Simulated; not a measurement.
## Stack of 2H-HfBr2 under 2H-MoTe2, shifted by two thirds of the diagonal in a perpendicular field

What dipole does a perpendicular field induce in the stack of 2H-HfBr2 under 2H-MoTe2, shifted by two thirds of the diagonal, and does the gap follow? A positive field points along +c.

Calculated with an electronic-structure code; plane-wave DFT, PBE-D3(BJ), built-in PAW.

### 1. The starting structure

The cell holds 6 atoms: 2 Br, 1 Hf, 2 Te and 1 Mo. Cell: a = 3.674 Å, b = 3.674 Å, c = 52.566 Å, α = 90.0°, β = 90.0°, γ = 120.0°. Regions: layer 1: 2H-HfBr2, 3 atoms (2 Br and 1 Hf); layer 2: 2H-MoTe2, 3 atoms (2 Te and 1 Mo). Vacuum lies along c.

### 2. Relaxing the slab

The starting cell is a guess, so the in-plane lattice and the atoms are relaxed first, with the slab cut off from its images along the normal.

Input file input.yaml:

```yaml
crystal:
  lattice:
    - [3.67415, 0.0, 0.0]
    - [-1.837075, 3.1819072373, 0.0]
    - [0.0, 0.0, 52.5656416826]
  atoms:
    - { symbol: Br, position: [0.3333333333, 0.6666666667, 0.3975981141] }
    - { symbol: Hf, position: [0.0, 0.0, 0.4331873215] }
    - { symbol: Br, position: [0.3333333333, 0.6666666667, 0.468776529] }
    - { symbol: Te, position: [0.0, 0.0, 0.5306039869] }
    - { symbol: Mo, position: [0.6666666667, 0.3333333333, 0.5665029364] }
    - { symbol: Te, position: [0.0, 0.0, 0.6024018859] }
  periodic: [true, true, false]
kpoints:
  mp_grid: { grid: [12, 12, 1] }
hamiltonian:
  xc: pbe
  dispersion: d3bj
scf:
  occupations: { method: fermi_dirac, width: 0.05 }
  convergence: { dr2_threshold: 1.0e-09 }
relax:
  f_tol: 0.004
  max_steps: 90
  cell: {}
output:
  write_potential: true
  write_density: true
  volumetric_format: npy
```

On the command line:

```sh
> dft run input.yaml --threads 4 --pin off --max-ram 6144MiB --backend cpu --events-out ev --progress --plain --runs-dir out
```

Numbers of over 12 decimals in the logs are rounded to 6 here.

What it wrote:

```text
Warning: relax.cell: scf.convergence.dr2_threshold = 1e-9 eV is looser than the 1.39142735957e-10 eV advised for a relaxation that steers and ends on the stress (1e-10 eV for each atom of the cell: 6, times the square of relax.cell.stress_2d_tol = 0.05 N/m over 20.8 Å (the atoms' height at the walk's start and 5 Å past either face), 2.408e-2 GPa, over a crystal's default 0.05). What an SCF threshold leaves in a stress goes as its square root, and in the free energy as the threshold itself, and one threshold admits the most on a small cell: [figures from the program's tests cut] Set scf.convergence.dr2_threshold to 1.39142735957e-10 eV or tighter. [rest of the remark cut]
Engine: dft, x86_64-unknown-linux-gnu
Pseudopotentials: kind: paw
Pseudopotential: Br, paw, valence charge 7, recommended cutoff 420 eV (normal), Br.paw
Pseudopotential: Hf, paw, valence charge 26, recommended cutoff 420 eV (normal), Hf.paw
Pseudopotential: Te, paw, valence charge 16, recommended cutoff 420 eV (normal), Te.paw
Pseudopotential: Mo, paw, valence charge 14, recommended cutoff 420 eV (normal), Mo.paw
Functional definition: PBE
  parameter kappa = 0.804
  parameter beta = 0.066725
  exchange = pbe_x(kappa = kappa, mu = beta*pi^2/3)
  correlation = pbe_c(beta = beta)
Crystal: 6 atoms, lattice volume = 614.535 Å³
Basis set: ecut = 420 eV, 11995 PW (Γ), exchange–correlation on 50×50×720 points (8 copies of the dense FFT grid, shifted against one another)
Bands: 52, of which v1, the nominal top of the filled ones, is band 43 counted from 1 (42 counted from 0)
Symmetry: 6 space group operations
Space group: P3m1 (ITA 156), of the structure as read, at distance tolerance 8.5e-5 Å
k-points: 19 of 144 (time reversal used)
Non-local potential: Br, projectors of the file, l = 0: 2, l = 1: 2, l = 2: 2
Non-local potential: Hf, projectors of the file, l = 0: 3, l = 1: 2, l = 2: 2, l = 3: 3
Non-local potential: Te, projectors of the file, l = 0: 2, l = 1: 2, l = 2: 2, l = 3: 2
Non-local potential: Mo, projectors of the file, l = 0: 3, l = 1: 2, l = 2: 2, l = 3: 1
PAW form: soft (Blöchl's): semilocal exchange-correlation on the pseudo side does not see the compensation charge
PAW one-centre angular grid: Br, 110 points (default); XC on 64 Gauss nodes
PAW one-centre angular grid: Hf, 590 points (default); XC on 64 Gauss nodes
PAW one-centre angular grid: Te, 590 points (default); XC on 64 Gauss nodes
PAW one-centre angular grid: Mo, 590 points (default); XC on 64 Gauss nodes
Initial density: superposition of atomic densities (neutral atoms: chi_scale 0, normalization atom), corrected by the library's trained network
Initial wavefunctions: pseudopotential atomic-orbital guess
Functional: x = pbe(κ = 0.804, μ = 0.219515), c = pbe(β = 0.066725)
SCF iter   1: F=—  HF=-40209.375835 eV  |F-HF|=—  |Δ(HF+E_count)|=         —  Δρ=2.14e-3  dr2=1.91e-1  ethr=1.77e-3  ⟨swp⟩=15.5  Hψ=6103  notcnv=0  defer=7
preconditioner: auto → LDOS  [metal: Δε(μ)=0.099 eV  Ē_g=9.880 eV  σ=0.050 eV  W_gap=0.38  n_scr=32 (ndim 8)  ℏωp=10.6 eV  f_vac=0.724  D(μ)=0.87/eV (n_scr^D=8)  β→1.0]
SCF iter   2: F=—  HF=-40209.428290 eV  |F-HF|=—  |Δ(HF+E_count)|=   5.25e-2  Δρ=2.47e-3  dr2=5.12e-1  ethr=2.23e-4  ⟨swp⟩=4.0  Hψ=2278  notcnv=0  defer=25  recentre
SCF iter   3: F=—  HF=-40209.385250 eV  |F-HF|=—  |Δ(HF+E_count)|=   4.30e-2  Δρ=1.27e-3  dr2=9.47e-2  ethr=2.23e-4  ⟨swp⟩=4.5  Hψ=1907  notcnv=0  defer=22
SCF iter   4: F=—  HF=-40209.381994 eV  |F-HF|=—  |Δ(HF+E_count)|=   3.26e-3  Δρ=4.86e-4  dr2=4.93e-3  ethr=1.10e-4  ⟨swp⟩=3.0  Hψ=1512  notcnv=0  defer=21
SCF iter   5: F=—  HF=-40209.381862 eV  |F-HF|=—  |Δ(HF+E_count)|=   1.32e-4  Δρ=2.53e-4  dr2=1.18e-3  ethr=5.73e-6  ⟨swp⟩=3.0  Hψ=1507  notcnv=0  defer=21
SCF iter   6: F=—  HF=-40209.381952 eV  |F-HF|=—  |Δ(HF+E_count)|=   8.97e-5  Δρ=1.09e-4  dr2=1.07e-4  ethr=1.37e-6  ⟨swp⟩=2.2  Hψ=1227  notcnv=0  defer=21
SCF iter   7: F=—  HF=-40209.382037 eV  |F-HF|=—  |Δ(HF+E_count)|=   8.51e-5  Δρ=5.18e-5  dr2=3.85e-5  ethr=1.25e-7  ⟨swp⟩=2.8  Hψ=1751  notcnv=0  defer=21
SCF iter   8: F=—  HF=-40209.382028 eV  |F-HF|=—  |Δ(HF+E_count)|=   8.68e-6  Δρ=1.95e-5  dr2=2.42e-6  ethr=4.47e-8  ⟨swp⟩=2.8  Hψ=1386  notcnv=0  defer=21
SCF iter   9: F=—  HF=-40209.382098 eV  |F-HF|=—  |Δ(HF+E_count)|=   7.01e-5  Δρ=7.77e-6  dr2=4.93e-7  ethr=2.81e-9  ⟨swp⟩=3.1  Hψ=1832  notcnv=0  defer=21
SCF iter  10: F=—  HF=-40209.382099 eV  |F-HF|=—  |Δ(HF+E_count)|=   7.63e-7  Δρ=2.27e-6  dr2=5.26e-8  ethr=5.73e-10  ⟨swp⟩=3.3  Hψ=1756  notcnv=0  defer=21
SCF iter  11: F=—  HF=-40209.382099 eV  |F-HF|=—  |Δ(HF+E_count)|=   1.22e-7  Δρ=7.85e-7  dr2=3.06e-9  ethr=6.12e-11  ⟨swp⟩=3.1  Hψ=1808  notcnv=0  defer=21
SCF iter  12: F=-40209.382099 eV  HF=-40209.382099 eV  |F-HF|=5.60e-9  |Δ(HF+E_count)|=   7.36e-9  Δρ=2.21e-7  dr2=9.87e-10  ethr=1.16e-12  ⟨swp⟩=12.5  Hψ=8087  notcnv=0
WARN: dispersion: an atom stands within reach of a switch of its C6 between two reference coordination numbers of its element: through that C6 alone, e_disp changes by 0.025 eV or more while the distances to its neighbours run over a stretch of 0.05 Å that contains this geometry (sites counted from 0 in the run's list of atoms or, in a supercell that it derives, in that cell's: here a list of 6) — site 4 (Mo): coordination number 6.658 (about 6.35 to 6.96 with every neighbour 0.05 Å farther or nearer), switch near 6.499 between the references 11.056 (weight 1.00) and 1.942 (weight 0.00), e_disp changing by some 0.17 eV. [rest of the remark cut]
SCF 1 converged in 12 iterations: F = -40209.382099 eV  dr2 = 9.87e-10
  greatest PAW one-centre occupation: 0.998 electrons in one spin orbital (limit 2), on the Hf atom at site 1 (counted from 0), in its partial waves of l = 3
relax step   1: F+E_penalty+E_count = -40209.38209899 eV  Δ(F+E_penalty+E_count) = +0.000e0 eV  max|allowed force component| = 1.516e0 eV/Å  Δτ_max = 0.0000 Å  P = -12.830 N/m  Ω = 614.535 Å³  fix = [c, alpha, beta]  reactions: c +0.000 N/m  (12 SCF iters, accepted)
Crystal: 6 atoms, lattice volume = 588.227 Å³
Basis set: ecut = 420 eV, 11323 PW (Γ), exchange–correlation on 50×50×720 points (8 copies of the dense FFT grid, shifted against one another)
Initial density: handed on by an earlier stage of this run
Initial wavefunctions: those handed on with the density
iter 1 solved again at ethr=6.63e-4 eV; its pass at ethr=3.10e-3 eV (dr2=5.70e-1 eV) is discarded
SCF iter   1: F=—  HF=-40209.857329 eV  |F-HF|=—  |Δ(HF+E_count)|=         —  Δρ=6.24e-3  dr2=5.75e-1  ethr=6.63e-4  ⟨swp⟩=2.6  Hψ=6149  notcnv=0
[...]
SCF 3 converged in 13 iterations: F = -40210.037575 eV  dr2 = 8.62e-10
relax step   3: F+E_penalty+E_count = -40210.03757469 eV  Δ(F+E_penalty+E_count) = -2.552e-1 eV  max|allowed force component| = 1.996e-1 eV/Å  Δτ_max = 0.1910 Å  P = +0.631 N/m  Ω = 547.210 Å³  energy of the carried Pulay correction = +2.528e-3 eV  fix = [c, alpha, beta]  reactions: c +0.000 N/m  (13 SCF iters, accepted)
[...]
relax step   4: F+E_penalty+E_count = -40210.04167462 eV  Δ(F+E_penalty+E_count) = -4.100e-3 eV  max|allowed force component| = 6.027e-2 eV/Å  Δτ_max = 0.0874 Å  P = -0.243 N/m  Ω = 552.565 Å³  energy of the carried Pulay correction = +2.316e-3 eV  fix = [c, alpha, beta]  reactions: c -0.000 N/m  (13 SCF iters, accepted)
[...]
relax step   5: F+E_penalty+E_count = -40210.04290539 eV  Δ(F+E_penalty+E_count) = -1.231e-3 eV  max|allowed force component| = 2.868e-2 eV/Å  Δτ_max = 0.0184 Å  P = -0.131 N/m  Ω = 552.220 Å³  energy of the carried Pulay correction = +2.330e-3 eV  fix = [c, alpha, beta]  reactions: c -0.000 N/m  (11 SCF iters, accepted)
[...]
relax step   6: F+E_penalty+E_count = -40210.04369151 eV  Δ(F+E_penalty+E_count) = -7.861e-4 eV  max|allowed force component| = 6.620e-3 eV/Å  Δτ_max = 0.0289 Å  P = +0.002 N/m  Ω = 551.882 Å³  energy of the carried Pulay correction = +2.343e-3 eV  fix = [c, alpha, beta]  reactions: c +0.000 N/m  (11 SCF iters, accepted)
[...]
relax step   7: F+E_penalty+E_count = -40210.04369209 eV  Δ(F+E_penalty+E_count) = -5.827e-7 eV  max|allowed force component| = 1.983e-3 eV/Å  Δτ_max = 0.0024 Å  P = -0.005 N/m  Ω = 551.979 Å³  energy of the carried Pulay correction = +2.340e-3 eV  fix = [c, alpha, beta]  reactions: c -0.000 N/m  (8 SCF iters, accepted)
Basis set: ecut = 420 eV, 10753 PW (Γ), exchange–correlation on 48×48×720 points (8 copies of the dense FFT grid, shifted against one another)
Initial wavefunctions: pseudopotential atomic-orbital guess (no wavefunctions were taken with the density)
iter 1 solved again at ethr=1.37e-7 eV; its pass at ethr=3.10e-3 eV (dr2=1.18e-4 eV) is discarded
SCF iter   1: F=—  HF=-40210.041112 eV  |F-HF|=—  |Δ(HF+E_count)|=         —  Δρ=5.58e-5  dr2=2.28e-6  ethr=1.37e-7  ⟨swp⟩=6.6  Hψ=11075  notcnv=0
SCF iter   2: F=—  HF=-40210.041235 eV  |F-HF|=—  |Δ(HF+E_count)|=   1.23e-4  Δρ=2.81e-5  dr2=3.44e-6  ethr=2.66e-9  ⟨swp⟩=4.1  Hψ=2677  notcnv=0
SCF iter   3: F=—  HF=-40210.041229 eV  |F-HF|=—  |Δ(HF+E_count)|=   5.96e-6  Δρ=1.44e-5  dr2=2.15e-6  ethr=2.66e-9  ⟨swp⟩=3.3  Hψ=2111  notcnv=0
SCF iter   4: F=—  HF=-40210.041228 eV  |F-HF|=—  |Δ(HF+E_count)|=   8.48e-7  Δρ=4.49e-6  dr2=7.88e-7  ethr=2.50e-9  ⟨swp⟩=2.9  Hψ=2230  notcnv=0
SCF iter   5: F=—  HF=-40210.041228 eV  |F-HF|=—  |Δ(HF+E_count)|=   1.45e-7  Δρ=1.54e-6  dr2=4.67e-8  ethr=9.17e-10  ⟨swp⟩=2.6  Hψ=1482  notcnv=0
SCF iter   6: F=—  HF=-40210.041228 eV  |F-HF|=—  |Δ(HF+E_count)|=   2.13e-9  Δρ=8.81e-7  dr2=1.17e-8  ethr=5.44e-11  ⟨swp⟩=3.1  Hψ=2024  notcnv=0
SCF iter   7: F=—  HF=-40210.041228 eV  |F-HF|=—  |Δ(HF+E_count)|=  1.53e-10  Δρ=4.74e-7  dr2=1.42e-9  ethr=1.36e-11  ⟨swp⟩=2.9  Hψ=1467  notcnv=0
SCF iter   8: F=-40210.041228 eV  HF=-40210.041228 eV  |F-HF|=1.38e-10  |Δ(HF+E_count)|=  9.24e-10  Δρ=2.21e-7  dr2=1.23e-10  ethr=1.16e-12  ⟨swp⟩=15.9  Hψ=7988  notcnv=0
SCF 8 converged in 8 iterations: F = -40210.041228 eV  dr2 = 1.23e-10
relax step   8: F+E_penalty+E_count = -40210.04122797 eV  Δ(F+E_penalty+E_count) = +2.464e-3 eV  max|allowed force component| = 1.982e-3 eV/Å  Δτ_max = 0.0000 Å  P = -0.006 N/m  Ω = 551.979 Å³  fix = [c, alpha, beta]  reactions: c -0.000 N/m  stress off target by 5.73e-3 N/m on what of the cell is left free  SCF on the basis re-selected at this cell (its energy is not comparable with the rows above)  (8 SCF iters)
basis re-selected at this cell: Δ(F+E_penalty+E_count) = +2.464e-3 eV, ΔP = -0.001 N/m vs the last step (what re-selecting the basis moved, of the pressure what is left beyond the Pulay correction that the steps carried, after the strain that the cell walked since its last selection, with what the two solves' SCF thresholds leave and, on support functions, any second-order correction that the steps lacked; it is no measure of the basis error at this ecutwfc). The dense FFT grid was sized anew with the basis: this SCF ran on 24×24×360 points, the steps before it on 25×25×360, so part of this shift can come from that change (see relax.cell in the input reference). [rest of the remark cut]
WARN: The output density's exchange-correlation potential varies sharply where the density is thin. Do not read a vacuum level from v_tot or v_xc, or from such a field of the output density. On a cell that repeats whose density bears no net charge and no dipole along the vacuum's axis use v_es (v_loc + v_h of the components); under efield.dipole_correction with no amplitude use v_es + v_field, which holds any externa [...]
SCF converged after 8 iterations
Free energy (F): -40210.041228 eV
Harris-Foulkes:  -40210.041228 eV  (|F-HF|=1.38e-10)
Internal energy: -40210.038369 eV  (E = F + TS)
E sigma→0 (E₀):  -40210.039799 eV
Entropy (-TS):   -0.002859 eV (-0.476 meV/atom)
Fermi energy:    -3.555854 eV
--- Per-component energies (eV) ---
  E_band       = -2127.990142
  E_kinetic    = 1495.760299
  E_local      = -573122.381224  (includes V_loc(G=0)·N_el)
  E_nonlocal   = -1580.468160
  E_hartree    = 285745.965421
  E_xc         = -1261.781328
  E_vxc        = -912.042826  (∫ρ·V_xc dr)
  E_paw        = -23946.151161  (= ΣΔE_a)
  E_vpaw       = 499.208987  (= ΣTr[D̂ρ^β])
  E_aug_tail   = -0.000298  (compensation charges beyond the density's cutoff)
  E_ewald      = 272461.303606
  E_disp       = -2.285524  (pairwise vdW)
  E_smearing   = -0.002859  (= −TS)
  E_closure    = -0.000000  (closes the sum)
  Σ components = -40210.041228   (vs F -40210.041228, Δ=0.00e0)
--- Forces (eV/Å), atoms counted from 1 ---
  atom   1  Br     0.00000000    -0.00000000    -0.00011195
  atom   2  Hf     0.00000000     0.00000000     0.00019909
  atom   3  Br     0.00000000    -0.00000000    -0.00022439
  atom   4  Te     0.00000000     0.00000000    -0.00159331
  atom   5  Mo    -0.00000000    -0.00000000     0.00198156
  atom   6  Te     0.00000000     0.00000000    -0.00025169
  max |Σ_I F_I| component: 6.89e-7 eV/Å
--- 2D stress c σ (N/m, compression-positive) ---
       -0.005731       0.000000      -0.000000
        0.000000      -0.005731      -0.000000
       -0.000000      -0.000000      -0.000000
  P = ½ c Tr σ = -0.0057 N/m
--- Band table (eV; the first three rows and the last of 19) ---
  k-point 0: bands = [... 39 lower, -5.3953, -5.3953, -5.2467, -4.2492, -2.2729, -2.2729, -1.9324, -1.5191, ... 5 higher]
  k-point 1: bands = [... 39 lower, -5.5277, -5.3484, -5.2369, -4.2545, -2.4047, -2.2019, -1.7824, -1.6981, ... 5 higher]
  k-point 2: bands = [... 39 lower, -5.8451, -5.4499, -5.2777, -4.3455, -2.6864, -2.5021, -2.2856, -1.9719, ... 5 higher]
  k-point 18: bands = [... 39 lower, -7.5464, -6.4690, -4.6054, -3.6077, -3.3631, -2.8533, -2.0000, -1.5756, ... 5 higher]
  the weakly bound empty levels are not read free of the cell's end (no_gap_told)
--- Relaxed structure (7 steps of the walk, 7 accepted, 1 SCFs on fresh bases) ---
  F+E_penalty+E_count = -40210.04122797 eV   max|allowed force component| = 1.982e-3 eV/Å   (the final SCF, on the basis selected at the relaxed cell)
  cell:  # Å, volume = 551.9791 Å³
    - [3.482130, 0.0, 0]
    - [-1.741065, 3.015613, 0]
    - [0, 0, 52.5656416826]
  atoms:
    - { symbol: Br, position: [0.333333, 0.666667, 0.398381] }
    - { symbol: Hf, position: [-8.635067969261896e-17, 2.004569350008669e-17, 0.433447] }
    - { symbol: Br, position: [0.333333, 0.666667, 0.468366] }
    - { symbol: Te, position: [-8.635067969261896e-17, 2.004569350008669e-17, 0.531605] }
    - { symbol: Mo, position: [0.666667, 0.333333, 0.566272] }
    - { symbol: Te, position: [-8.635067969261896e-17, 2.004569350008669e-17, 0.600999] }
```

Wall time 6.4 min (4 threads of Intel Xeon at 2.50GHz (Skylake/Cascade Lake), shared host); peak memory 1.4 GiB; 22 min of CPU time.

This run has no spin polarisation, although Mo can carry a moment.

The steps of the relaxation:

```
step  energy less that of the first step (eV)  largest force component (eV/Å)  volume (Å³)
   1                                   0.0000                          1.5157       614.53
   2                                  -0.4003                          1.4580       588.23
   3                                  -0.6555                          0.1996       547.21
   4                                  -0.6596                          0.0603       552.57
   5                                  -0.6608                          0.0287       552.22
   6                                  -0.6616                          0.0066       551.88
   7                                  -0.6616                          0.0020       551.98
  8*                                  -0.6591                          0.0020       551.98
```

Relaxation steps marked * repeat the geometry before them on a plane-wave basis chosen anew for their cell, so energy and pressure can jump there.

The run keeps the 6 symmetry operations that it works with, so distortions that break them were not tested.

```
cell as run  before  after  change
      a (Å)   3.674  3.482  -5.2 %
      b (Å)   3.674  3.482  -5.2 %
```

The atoms that moved most (Å, along periodic axes as changes of fractional coordinates times the final cell, across vacuum about the mean position):

```
atom     dx     dy      dz  length
 Te6  0.000  0.000  -0.074   0.074
 Te4  0.000  0.000   0.053   0.053
 Br1  0.000  0.000   0.041   0.041
 Br3  0.000  0.000  -0.022   0.022
 Hf2  0.000  0.000   0.014   0.014
 Mo5  0.000  0.000  -0.012   0.012
```

Final coordinates:

```xyz
6
Lattice="3.4821 0.0000 0.0000 -1.7411 3.0156 0.0000 0.0000 0.0000 52.5656" Properties=species:S:1:pos:R:3
Br    0.0000    2.0104   20.9412
Hf    0.0000    0.0000   22.7844
Br    0.0000    2.0104   24.6199
Te    0.0000    0.0000   27.9441
Mo    1.7411    1.0052   29.7665
Te    0.0000    0.0000   31.5919
```

This step gave:

```yaml
energy_at_zero_smearing: -40210.0398 eV
```

The lattice constant a goes from 3.674 to 3.482 Å.

[end of part 1 of 2]

[Logs are printed without paths, hosts, clocks, repeated set-up lines and the standing remarks that a program may print on its own settings, such as how far it seeks lower states.]

[Hosts, paths, dates, database ids (printed as entryN), source tags and the programs' standing remarks are cut or masked in the printed files.]

[Maps of the electrostatic potential energy from the program leave out the sawtooth potential of an applied field or a dipole correction, so their vacuum need not be flat; planar profiles and work functions include it.]
